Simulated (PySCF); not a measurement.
C₄H₄BrF, SMILES CC(Br)=C=CF.

Geometry optimised at PBE-D3(BJ)/def2-SVP. This is a generated structure with no PubChem entry under its InChIKey; it may be hypothetical.

All values below come from PBE-D3(BJ)/def2-SVP (PySCF 2.14.0).

Frequencies are harmonic and unscaled.

```csv
mode,ν (cm⁻¹),IR (km/mol),moving atoms (share of kinetic energy)
1,91,0.0,"F 38 %, C 33 %, Br 24 %"
2,125,1.5,"C 54 %, F 29 %, H 16 %"
3,182,0.3,H 91 %
4,259,1.5,"C 56 %, H 21 %, F 16 %"
5,277,4.1,"C 53 %, H 30 %, Br 10 %"
6,378,5.5,"C 59 %, Br 19 %, H 12 %, F 10 %"
7,418,7.9,"C 78 %, H 14 %"
8,543,20.7,"C 79 %, H 11 %, F 9 %"
9,621,57.9,"C 74 %, F 16 %, H 9 %"
10,804,9.3,"H 66 %, C 32 %"
11,885,24.7,"C 64 %, H 33 %"
12,994,1.2,"H 67 %, C 33 %"
13,1042,127.0,"C 52 %, H 46 %"
14,1090,157.6,"C 66 %, F 27 %"
15,1229,7.6,"H 78 %, C 16 %"
16,1329,7.3,"H 77 %, C 23 %"
17,1383,7.4,"H 79 %, C 20 %"
18,1386,12.9,H 97 %
19,1435,48.0,"C 65 %, H 33 %"
20,2025,232.0,C 99 %
21,2974,6.5,H 97 %
22,3059,1.9,"H 91 %, C 9 %"
23,3088,3.8,"H 90 %, C 10 %"
24,3094,6.1,"H 92 %, C 8 %"
```
